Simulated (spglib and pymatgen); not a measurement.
# NaDyS2 in R-3m

Space group R-3m, hexagonal axes (No. 166); a = b = 3.967 Å, c = 19.779 Å, α = β = 90.00°, γ = 120.00°

```
atom  site  symmetry       x       y       z
----  ----  --------  ------  ------  ------
Na      3b       -3m  0.0000  0.0000  0.5000
Dy      3a       -3m  0.0000  0.0000  0.0000
S       6c        3m  0.0000  0.0000  0.2570
```

Q: Decompose the zone-centre vibrations into irreducible representations and say which are IR or Raman active.

A: Point group -3m, 4 atoms in the primitive cell, 12 modes. Γ = A1g + Eg + 3A2u + 3Eu. Acoustic: A2u + Eu. IR active: 2A2u + 2Eu. Raman active: A1g + Eg. Silent: none. (Labels as in phonopy's character tables, standard setting.)

The structure is the DFT-relaxed one (GGA, GGA+U or r2SCAN) of Materials Project entry mp-999490. (spglib and pymatgen; tolerance 0.01 Å.)
